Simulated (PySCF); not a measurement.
SMILES C#C[SiH2][SiH3], B3LYP/def2-SVP optimised geometry.

```
10

C      2.13    -1.07     0.00
C      0.91    -1.11     0.00
Si    -0.92    -1.11     0.00
Si    -1.71     1.11     0.00
H      3.21    -1.04     0.00
H     -1.41    -1.83     1.21
H     -1.41    -1.83    -1.21
H     -3.21     1.12     0.00
H     -1.23     1.83    -1.22
H     -1.23     1.83     1.22
```

Density from B3LYP/def2-TZVP (PySCF) at that geometry.

Minimum of the electron density along straight lines between bonded atoms, close to the bond critical point (lines longer than 1.1 times the sum of covalent radii, or with two minima, are not listed):

| bond | length / Å | ρ at the minimum / e bohr⁻³ | ∇²ρ there / e bohr⁻⁵ | position (fraction from the first atom) |
|---|---|---|---|---|
| C1–C2 | 1.218 | ___ | ___ | 0.52 |
| C2–Si3 | 1.839 | 0.116 | 0.30 | 0.61 |
| Si3–Si4 | 2.359 | ___ | -0.16 | 0.51 |
| C1–H5 | 1.075 | 0.286 | -1.06 | 0.66 |
| Si3–H6 | 1.492 | 0.120 | 0.14 | 0.49 |
| Si3–H7 | 1.492 | 0.120 | 0.14 | 0.49 |
| Si4–H8 | 1.494 | 0.118 | 0.15 | 0.49 |
| Si4–H9 | 1.492 | 0.119 | 0.15 | 0.49 |
| Si4–H10 | 1.492 | 0.119 | 0.15 | 0.49 |

Q: Complete the blanks.

A: 
- C1–C2, ρ at the minimum / e bohr⁻³: 0.414
- C1–C2, ∇²ρ there / e bohr⁻⁵: -1.24
- Si3–Si4, ρ at the minimum / e bohr⁻³: 0.094
